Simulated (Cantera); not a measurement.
# Reactions in the system F-Na-O

Source: NASA polynomial tables (part measured, part estimated), evaluated in Cantera. Values are per mole of reaction as written; species without (g) are pure solids or liquids, kept so even where they would boil at 1 bar.

2 NaF + O(g) = Na₂O + F₂(g)

```json
[
 {"T (K)": "300", "ΔH° (kJ)": "483.6", "ΔS° (J/K)": "14.2", "ΔG° (kJ)": "479.3", "log10 K": "-83.46", "condensed phases": "NaF(s), Na₂O(s)"},
 {"T (K)": "650", "ΔH° (kJ)": "480.3", "ΔS° (J/K)": "6.4", "ΔG° (kJ)": "476.1", "log10 K": "-38.26", "condensed phases": "NaF(s), Na₂O(s)"},
 {"T (K)": "850", "ΔH° (kJ)": "479.4", "ΔS° (J/K)": "5.1", "ΔG° (kJ)": "475.0", "log10 K": "-29.19", "condensed phases": "NaF(s), Na₂O(s)"},
 {"T (K)": "1050", "ΔH° (kJ)": "478.0", "ΔS° (J/K)": "3.7", "ΔG° (kJ)": "474.1", "log10 K": "-23.58", "condensed phases": "NaF(s), Na₂O(s)"},
 {"T (K)": "1250", "ΔH° (kJ)": "489.2", "ΔS° (J/K)": "12.9", "ΔG° (kJ)": "473.1", "log10 K": "-19.77", "condensed phases": "NaF(s), Na₂O(s)"},
 {"T (K)": "1450", "ΔH° (kJ)": "466.0", "ΔS° (J/K)": "-8.9", "ΔG° (kJ)": "478.9", "log10 K": "-17.25", "condensed phases": "NaF(l), Na₂O(l)"},
 {"T (K)": "1650", "ΔH° (kJ)": "463.2", "ΔS° (J/K)": "-10.7", "ΔG° (kJ)": "480.8", "log10 K": "-15.22", "condensed phases": "NaF(l), Na₂O(l)"},
 {"T (K)": "1850", "ΔH° (kJ)": "460.8", "ΔS° (J/K)": "-12.1", "ΔG° (kJ)": "483.1", "log10 K": "-13.64", "condensed phases": "NaF(l), Na₂O(l)"},
 {"T (K)": "2050", "ΔH° (kJ)": "458.7", "ΔS° (J/K)": "-13.1", "ΔG° (kJ)": "485.6", "log10 K": "-12.37", "condensed phases": "NaF(l), Na₂O(l)"}
]
```
